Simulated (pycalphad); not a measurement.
Phase fractions of Mg-39.5Al (at.%)

All values are pycalphad results on the COST 507 light-alloy database (1999) (1 atm), not direct measurements. The database dates from 1999; later assessments differ in places, in temperatures and in the compounds included. Amounts are mole fractions of atoms. Diffusion is slow at the low end, where real alloys seldom reach equilibrium.

```json
[
 {"T (K)": "750", "liquid": "1.000", "ALMG_GAMMA": "-", "hcp": "-"},
 {"T (K)": "700", "liquid": "-", "ALMG_GAMMA": "0.982", "hcp": "0.018"},
 {"T (K)": "650", "liquid": "-", "ALMG_GAMMA": "0.969", "hcp": "0.031"},
 {"T (K)": "600", "liquid": "-", "ALMG_GAMMA": "0.961", "hcp": "0.039"},
 {"T (K)": "550", "liquid": "-", "ALMG_GAMMA": "0.956", "hcp": "0.044"},
 {"T (K)": "500", "liquid": "-", "ALMG_GAMMA": "0.954", "hcp": "0.046"},
 {"T (K)": "450", "liquid": "-", "ALMG_GAMMA": "0.953", "hcp": "0.047"},
 {"T (K)": "400", "liquid": "-", "ALMG_GAMMA": "0.953", "hcp": "0.047"},
 {"T (K)": "350", "liquid": "-", "ALMG_GAMMA": "0.953", "hcp": "0.047"}
]
```

Database names, with the compositions (at.%) that they take in these runs: ALMG_GAMMA: Mg 59 Al 40.
